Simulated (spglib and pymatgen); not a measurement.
The cell below is in an arbitrary setting: basis, origin, orientation and order of atoms are not standard.

```cif
data_Ba10Cr2N10
_chemical_formula_sum 'Ba10 Cr2 N10'
_space_group_name_H-M_alt 'P 1'
_space_group_IT_number 1
_cell_length_a 7.94729
_cell_length_b 7.94729
_cell_length_c 13.74918
_cell_angle_alpha 42.064
_cell_angle_beta 84.078
_cell_angle_gamma 96.078
loop_
_space_group_symop_operation_xyz
  'x, y, z'
loop_
_atom_site_label
_atom_site_type_symbol
_atom_site_fract_x
_atom_site_fract_y
_atom_site_fract_z
_atom_site_occupancy
Ba1 Ba 0.51563 0.74376 0.09064 1
Ba2 Ba 0.20193 0.01476 0.50594 1
Ba3 Ba 0.25413 0.67646 0.89644 1
Ba4 Ba 0.92673 0.36346 0.88204 1
Ba5 Ba 0.68423 0.82626 0.64634 1
Ba6 Ba 0.66523 0.29616 0.68784 1
Ba7 Ba 0.49663 0.21366 0.13214 1
Ba8 Ba 0.15383 0.35666 0.64634 1
Ba9 Ba 0.97893 0.02516 0.27254 1
Ba10 Ba 0.02703 0.68326 0.13214 1
Cr1 Cr 0.34803 0.26236 0.88924 1
Cr2 Cr 0.83283 0.77756 0.88924 1
N1 N 0.24143 0.35916 0.20104 1
N2 N 0.93943 0.68076 0.57744 1
N3 N 0.30773 0.05306 0.88104 1
N4 N 0.97683 0.91056 0.72884 1
N5 N 0.87313 0.98686 0.89744 1
N6 N 0.86023 0.47316 0.04964 1
N7 N 0.32063 0.56676 0.72884 1
N8 N 0.56553 0.29446 0.89744 1
N9 N 0.20403 0.12936 0.04964 1
N10 N 0.61533 0.74546 0.88104 1
```

Problem. Find the space group, the conventional cell and the occupied Wyckoff positions.

Solution. Monoclinic, point group 2/m, Pearson symbol mS44; the primitive cell holds 22 atoms. Sites, in one of the equivalent choices of origin:

Space group C2/m (No. 12); a = 10.628 Å, b = 11.819 Å, c = 9.485 Å, α = γ = 90.00°, β = 110.88°

```tsv
atom	site	symmetry	x	y	z
Ba	4i	m	0.3885	0.0000	0.1167
Ba	4i	m	0.3363	0.0000	0.5072
Ba	4i	m	0.0748	0.0000	0.7014
Ba	8j	1	0.1714	0.2652	0.2571
Cr	4h	2	0.5000	0.2576	0.5000
N	4i	m	0.1510	0.5000	0.1882
N	8j	1	0.1289	0.1538	0.4918
N	8j	1	0.4417	0.1719	0.3396
```

The structure is the DFT-relaxed one (GGA, GGA+U or r2SCAN) of Materials Project entry mp-29082. Worked out with spglib and pymatgen to 0.01 Å.
